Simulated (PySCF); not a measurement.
Gas-phase reaction: 2 SnCl4 + 3 H2 → 2 SnH3Cl + 6 Cl

Method: PySCF energies plus ideal-gas RRHO corrections (1 bar). † marks an energy on the PBE0/def2-TZVP geometry and frequencies. MP2 and CCSD(T) freeze the core. Open shells (unrestricted): Cl (multiplicity 2, electronic degeneracy 6); the rest are closed-shell singlets. Spin-orbit splitting is ignored; it lowers the true energy and changes the entropy of Cl. Sn: scalar-relativistic def2 core potential, no spin-orbit coupling. SnH3Cl: computed as isolated molecules; such fragments, hydroxides, amides, oligomers or adducts are transient or little studied in the gas. MP2 isn't extrapolated to the basis-set limit; its ΔH°(298 K) is 1595.7 kJ in def2-SVP and 1743.8 kJ in def2-TZVPP. CCSD(T) isn't extrapolated to the basis-set limit; its ΔH°(298 K) is 1500.3 kJ in def2-SVP and 1612.9 kJ in def2-TZVPP. The harmonic model lacks anharmonicity and excited electronic states, which grow with temperature; levels with a mode under 35 cm⁻¹ are left out. Soft modes under 120 cm⁻¹ make the harmonic entropy rough for SnCl4.

ΔH° and ΔS° at 298 K: CCSD(T)/def2-SVP† 1500 kJ, 434 J/K; HF/def2-TZVP† 1199 kJ, 434 J/K; MP2/def2-SVP† 1596 kJ, 434 J/K; PBE/def2-TZVP† 1716 kJ, 434 J/K; ωB97M-V/def2-TZVP† 1701 kJ, 434 J/K.

**Question.** With the heat capacities included, give log10 K (1 bar) at 500, 600, 800, 1600, 2500 K from CCSD(T)/def2-SVP†, HF/def2-TZVP†, MP2/def2-SVP†, PBE/def2-TZVP†, ωB97M-V/def2-TZVP†.

**Answer.** 
```tsv
T (K)	CCSD(T)/def2-SVP†	HF/def2-TZVP†	MP2/def2-SVP†	PBE/def2-TZVP†	ωB97M-V/def2-TZVP†
500	-134.2	-102.8	-144.2	-156.8	-155.2
600	-108.2	-82.0	-116.5	-127.0	-125.7
800	-75.8	-56.1	-82.0	-89.8	-88.9
1600	-27.0	-17.1	-30.1	-34.0	-33.5
2500	-9.2	-3.0	-11.2	-13.8	-13.4
```
